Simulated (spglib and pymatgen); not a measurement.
# KGd$_{2}$Cl$_{7}$: a form to analyse

```cif
data_Cl28Gd8K4
_chemical_formula_sum 'K4 Gd8 Cl28'
_space_group_name_H-M_alt 'P21/c'
_space_group_IT_number 14
_space_group_name_Hall '-P 2ybc'
_cell_length_a 6.98446
_cell_length_b 12.75746
_cell_length_c 12.88931
_cell_angle_alpha 90.000
_cell_angle_beta 91.277
_cell_angle_gamma 90.000
loop_
_space_group_symop_operation_xyz
  'x, y, z'
  '-x, -y, -z'
  '-x, y+1/2, -z+1/2'
  'x, -y+1/2, z+1/2'
loop_
_atom_site_label
_atom_site_type_symbol
_atom_site_symmetry_multiplicity
_atom_site_Wyckoff_symbol
_atom_site_fract_x
_atom_site_fract_y
_atom_site_fract_z
_atom_site_occupancy
K1 K 4 e 0.79370 0.20890 0.03430 1
Gd1 Gd 4 e 0.22300 0.03560 0.26270 1
Gd2 Gd 4 e 0.28040 0.33860 0.25400 1
Cl1 Cl 4 e 0.06750 0.47430 0.37060 1
Cl2 Cl 4 e 0.24970 0.18430 0.10420 1
Cl3 Cl 4 e 0.49200 0.17450 0.33160 1
Cl4 Cl 4 e 0.02220 0.42470 0.11710 1
Cl5 Cl 4 e 0.55170 0.43780 0.37630 1
Cl6 Cl 4 e 0.00470 0.20330 0.32550 1
Cl7 Cl 4 e 0.54370 0.40690 0.11850 1
```

### Question
With the formal charges K +1, Gd +3, Cl -1, give the electrostatic site potentials and the Ewald energy per formula unit.

### Answer
Ewald energy -100.61 eV per KGd2Cl7 (-9707 kJ/mol). Potentials: K (4e) -9.31 V, Gd (4e at 0.223, 0.036, 0.263) -21.15 V, Gd (4e at 0.280, 0.339, 0.254) -21.09 V, Cl (4e at 0.067, 0.474, 0.371) 9.30 V, Cl (4e at 0.250, 0.184, 0.104) 8.99 V, Cl (4e at 0.492, 0.175, 0.332) 9.43 V, Cl (4e at 0.022, 0.425, 0.117) 9.29 V, Cl (4e at 0.552, 0.438, 0.376) 9.22 V, Cl (4e at 0.005, 0.203, 0.325) 9.70 V, Cl (4e at 0.544, 0.407, 0.119) 9.24 V (zero of potential: the cell average). This is the point-charge term alone, without repulsion, polarisation or covalency.

Coordinates from mp-1211663 of the Materials Project (computed, not measured). Analysis: spglib and pymatgen, 0.01 Å.
